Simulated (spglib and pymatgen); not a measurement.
Space group Immm (No. 71); a = 4.0132 Å, b = 7.9545 Å, c = 10.3016 Å, α = β = γ = 90.00°

| atom | site | symmetry | x | y | z |
|---|---|---|---|---|---|
| K | 4j | mm2 | 0.0000 | 0.5000 | 0.2009 |
| Te | 4h | m2m | 0.5000 | 0.2208 | 0.0000 |
| Pd | 2a | mmm | 0.0000 | 0.0000 | 0.0000 |

Q: Decompose the zone-centre vibrations into irreducible representations and say which are IR or Raman active.

A: Point group mmm, 5 atoms in the primitive cell, 15 modes. Γ = 2Ag + B1g + B2g + 2B3g + 3B1u + 3B2u + 3B3u. Acoustic: B1u + B2u + B3u. IR active: 2B1u + 2B2u + 2B3u. Raman active: 2Ag + B1g + B2g + 2B3g. Silent: none. (Labels as in phonopy's character tables, standard setting.)

Coordinates from mp-1206350 of the Materials Project (computed, not measured). By spglib and pymatgen, symprec 0.01 Å.
